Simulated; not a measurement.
# A self-consistent single point of K2SnHgTe4 (P1, 8 atoms in the cell) with the unnamed code

Level of theory: HSE06, default PAW files made with PBE (plane waves; the unnamed code).

Input:

Input for the unnamed code:
```yaml
# K2SnHgTe4
crystal:
  lattice:
    - [-4.39353000, 4.39353000, 3.73584000]
    - [4.39353000, -4.39353000, 3.73584000]
    - [4.39353000, 4.39353000, -3.73584000]
  atoms:
    - { symbol: K, position: [0.50494700, -0.00244600, 0.50455500] }
    - { symbol: K, position: [0.00379000, 0.49908600, 0.49562000] }
    - { symbol: Sn, position: [-0.00786700, -0.00575500, -0.00042900] }
    - { symbol: Hg, position: [0.50223300, 0.50021100, -0.00424600] }
    - { symbol: Te, position: [0.58326700, 0.93852300, 0.01738100] }
    - { symbol: Te, position: [0.05864000, 0.04999900, 0.65313100] }
    - { symbol: Te, position: [0.91616800, 0.58017600, -0.01929100] }
    - { symbol: Te, position: [0.43882100, 0.44020500, 0.35328000] }
basis:
  ecutwfc: 420.0 eV
kpoints:
  mp_grid: { grid: [2, 2, 2] }
hamiltonian:
  xc: hse06
  pseudopotentials: { kind: paw }
scf:
  occupations: { method: fixed }
output:
  forces: true
  eigenvalues: true
  stress: true
```

The program printed (abridged):

```
WARN output.stress: scf.convergence.dr2_threshold = 1e-7 eV (the SCF's general default) is looser than the 8e-10 eV advised for a printed stress (1e-10 eV for …
WARN output.stress: scf.exx.energy_threshold = 1e-6 eV is looser than the 8e-8 eV advised for a stress under a hybrid functional (1e-8 eV for each atom of the …
WARN dft: RAYON_NUM_THREADS=1 ignored (pool sized by the plan → 1); use --threads N
Pseudopotentials: kind: paw
Pseudopotential: K, paw, valence charge 9
Pseudopotential: Sn, paw, valence charge 14
Pseudopotential: Hg, paw, valence charge 20
Pseudopotential: Te, paw, valence charge 16
davidson cushion auto → on  (no smearing: the cushion is to keep the highest requested band from converging to the state above it …
exact exchange is computed by density-matrix convolution in blocks of its matrices' elements, because memory is short …
Crystal: 8 atoms, lattice volume = 288.453 Å³
Basis set: ecut = 420 eV, 5601 PW (Γ), exchange–correlation on 100×100×100 points (8 copies of the dense FFT grid, shifted against one another)
Bands: 70, of which v1, the nominal top of the filled ones, is band 58 counted from 1 (57 counted from 0)
Symmetry: 1 space group operations
Space group: P1 (ITA 1), of the structure as read, at distance tolerance 6.6e-5 Å
k-points: 8
PAW frozen core: K, regenerated for the run's functional, and the local potential with it
PAW frozen core: Sn, regenerated for the run's functional, and the local potential with it
PAW frozen core: Hg, regenerated for the run's functional, and the local potential with it
PAW frozen core: Te, regenerated for the run's functional, and the local potential with it
Initial density: superposition of atomic densities (neutral atoms: chi_scale 0, normalization atom), corrected by the library's trained network
Initial wavefunctions: pseudopotential atomic-orbital guess
Eigensolver: davidson
Functional: x = pbe(κ = 0.804, μ = 0.2195149727645171), c = pbe(β = 0.06672455060314922), warm-up for x = pbe(κ = 0.804, μ = 0.2195149727645171) + 0.25 (exact − pbe) at short range (hse, ω = 0.20786987370883472 Å⁻¹), c = pbe(β = [...]
   [... inner SCF lines left out ...]
SCF 1 stopped early in 5 iterations: F = -50837.411110 eV  dr2 = 6.63e-6
Functional: x = pbe(κ = 0.804, μ = 0.2195149727645171) + 0.25 (exact − pbe) at short range (hse, ω = 0.20786987370883472 Å⁻¹), c = pbe(β = 0.06672455060314922); HSE06 as pw.x's `hse` composes it (authors' and Libxc's form: `xc: wpbeh`)
Exchange kernel: α = 0.2500, screened, ω = 0.2079 Å⁻¹, Wigner–Seitz truncation, v(0) = 1013.4042 eV·Å³, q-mesh 2×2×2, nearest image of the exchange supercell L = 14.50 Å, pair-density grid 30×30×30, without the augmentation charges, whose exchange [...]
SCF 2 stopped early in 7 iterations: F = -50864.810541 eV  dr2 = 1.81e-6
hybrid outer 1: dexx = +2.611e-2 eV, tail = 2.38e-4 eV
Exchange kernel: α = 0.2500, screened, ω = 0.2079 Å⁻¹, Wigner–Seitz truncation, v(0) = 1013.4042 eV·Å³, q-mesh 2×2×2, nearest image of the exchange supercell L = 14.50 Å, pair-density grid 30×30×30, without the augmentation charges, whose exchange [...]
SCF 3 converged in 6 iterations: F = -50864.810766 eV  dr2 = 1.50e-9
hybrid outer 2: dexx = +1.497e-6 eV, tail = 4.41e-8 eV, Δε = 2.10e-3 eV (about 5.55e-5 eV left of the loop's levels), ΔF = 2.60e-3 eV/Å (tail 5.88e-4)
solve of the band table under the exchange operator …
hybrid SCF converged: 2 outer / 13 inner (+5 warm-up), last move |dexx| = 1.50e-6 eV, tail = 4.41e-8 eV
Stability not checked (fock_operator)
Free energy (F): -50864.810766 eV
Frozen-core exchange: fock
Harris-Foulkes:  -50864.810766 eV  (|F-HF|=6.98e-10)
Internal energy: -50864.810766 eV  (E = F + TS)
E sigma→0 (E₀):  -50864.810766 eV
Fermi energy:    5.843524 eV
--- Per-component energies (eV) ---
  E_band       = -2243.679640
  E_kinetic    = 2016.280919
  E_local      = -12214.180652  (includes V_loc(G=0)·N_el)
  E_nonlocal   = -1177.859224
  E_hartree    = 6433.230993
  E_xc         = -1090.911634
  E_vxc        = -878.703797  (∫ρ·V_xc dr)
  E_exx        = -342.656308  (= α·E_x^exact, valence–valence)
  E_paw        = -34260.919746  (= ΣΔE_a)
  E_vpaw       = -2170.366240  (= ΣTr[D̂ρ^β])
  E_aug_tail   = 0.000149  (compensation charges beyond the density's cutoff)
  E_ewald      = -10225.216951
  E_core_change = -2.578312  (= ΣΔE_core)
  E_smearing   = -0.000000  (= −TS)
  E_closure    = -0.000000  (closes the sum)
  Σ components = -50864.810766   (vs F -50864.810766, Δ=0.00e0)
--- Forces (eV/Å), atoms counted from 1 ---
  atom   1  K      0.03949940    -0.06482991     0.00213261
  atom   2  K     -0.02006472     0.03367963    -0.00958380
  atom   3  Sn     0.64866308     0.08077452     0.52882870
  atom   4  Hg     0.11596034    -0.09546674    -0.29742746
  atom   5  Te    -0.39997294     0.07126601     0.38128368
  atom   6  Te     0.21740034     0.00773175    -0.01129791
  atom   7  Te    -0.11041049     0.41174211     0.13038388
  atom   8  Te    -0.49099330    -0.44481259    -0.72430754
  max |Σ_I F_I| component: 8.48e-5 eV/Å
--- Stress (GPa, compression-positive) ---
       -0.679797      -0.451971      -0.427822
       -0.451971      -0.288153      -0.966816
       -0.427822      -0.966816      -1.230254
  P = ⅓ Tr σ = -0.7327 GPa (-7.327 kbar)
  The stress holds the Pulay correction. Without it, at fixed plane waves, as pw.x and ABINIT print it: P = -0.7637 GPa
--- Band table (eV; the first three rows and the last of 8) ---
  k-point 0: bands = ["-113.1369", "-60.3515", "-60.3290", "-60.3265", "-32.5051", "-32.4781", "-32.4115", "-32.3977", "-32.3864", "-32.3843", "-32.3712", "-32.3536", "-32.3339", "-32.3013", "-32.2999", "-32.2910", "-32.2902", "-32.2435", [...]
  k-point 1: bands = ["-113.1370", "-60.3515", "-60.3290", "-60.3265", "-32.5051", "-32.4781", "-32.4115", "-32.3977", "-32.3865", "-32.3843", "-32.3712", "-32.3536", "-32.3339", "-32.3013", "-32.2999", "-32.2911", "-32.2903", "-32.2435", [...]
  k-point 2: bands = ["-113.1369", "-60.3514", "-60.3290", "-60.3265", "-32.5051", "-32.4781", "-32.4115", "-32.3977", "-32.3865", "-32.3844", "-32.3712", "-32.3536", "-32.3339", "-32.3013", "-32.2999", "-32.2911", "-32.2902", "-32.2435", [...]
  k-point 7: bands = ["-113.1370", "-60.3515", "-60.3291", "-60.3265", "-32.5051", "-32.4781", "-32.4115", "-32.3977", "-32.3865", "-32.3844", "-32.3712", "-32.3536", "-32.3339", "-32.3014", "-32.2999", "-32.2911", "-32.2903", "-32.2435", [...]
```

The run converged, with 18 iterations in all over 3 SCF loops.

The starting cell comes from a database of computed structures (which also holds hypothetical and non-ambient phases and stackings), without a prior relaxation at this level. Its atoms were displaced at random from the sites of space group no. 121. Spin-orbit coupling is off. The unnamed code's pressure includes its estimate of the finite-basis (Pulay) stress.

Cost on one core of a shared machine: roughly 5 min.
